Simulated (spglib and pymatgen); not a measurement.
Simulated powder pattern, Cu Kα1, λ = 1.54056 Å (kinematic, ideal powder, no thermal factors, no anomalous dispersion; the 14 strongest lines at most, above 1 %, up to 2θ = 90°):

```
2θ (°)  I/Imax (%)
------  ----------
14.84           18
29.94           18
32.20           51
32.51           36
32.96          100
33.08           15
41.39           18
41.82           30
42.53           29
42.81           17
51.29           43
51.48           20
54.52           21
62.03           13
```

**Question.** To which candidate does the pattern belong?
A) VO2, Pnnm (No. 58), a = 4.4787 Å, b = 4.5295 Å, c = 3.0375 Å, α = β = γ = 90.00°
B) V5Se8, C2/m (No. 12), a = 11.9327 Å, b = 7.0942 Å, c = 8.4480 Å, α = γ = 90.00°, β = 133.05°
C) MgSe, Fm-3m (No. 225), a = b = c = 5.4675 Å, α = β = γ = 90.00°
D) VN, P-6m2 (No. 187), a = b = 2.7339 Å, c = 2.6414 Å, α = β = 90.00°, γ = 120.00°

**Answer.** B, V5Se8, C2/m (No. 12), a = 11.9327 Å, b = 7.0942 Å, c = 8.4480 Å, α = γ = 90.00°, β = 133.05°

Other candidates: MgSe, DFT-relaxed, Materials Project mp-10760; VN, DFT-relaxed, Materials Project mp-1018027; VO2, DFT-relaxed, Materials Project mp-547074.

Coordinates from mp-1207893 of the Materials Project (computed, not measured). Analysis: spglib and pymatgen, 0.01 Å.
